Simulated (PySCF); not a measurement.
Gas-phase reaction: 2 Al(CH₃)₂Cl + C = 2 AlH₂Cl + C₅H₈ (cyclic)

Energies from PySCF, thermal terms from the rigid-rotor harmonic-oscillator model, ideal gas at 1 bar. † marks an energy on the PBE0/def2-TZVP geometry and frequencies; other levels use their own. MP2 freezes the core. 6-31G* has spherical d functions here. Open shells (unrestricted): C (multiplicity 3); the rest are closed-shell singlets. Spin-orbit splitting is ignored; it lowers the true energy and changes the entropy of C. Al(CH₃)₂Cl, AlH₂Cl: computed as isolated molecules; such fragments, hydroxides, amides, oligomers or adducts are transient or little studied in the gas. MP2 isn't extrapolated to the basis-set limit.

MP2/def2-SVP† gives ΔH°(298 K) = -449 kJ.

Problem. What do PBE/def2-SVP, HF/6-31G*, LDA/def2-TZVP† give?

Solution. PBE/def2-SVP: -478 kJ; HF/6-31G*: -275 kJ; LDA/def2-TZVP†: -527 kJ. For scale, ΔH°(298 K) is -449 kJ at this level, -410 kJ at ωB97M-V/def2-TZVP†, and runs from -527 to -266 kJ over the 17 levels computed.
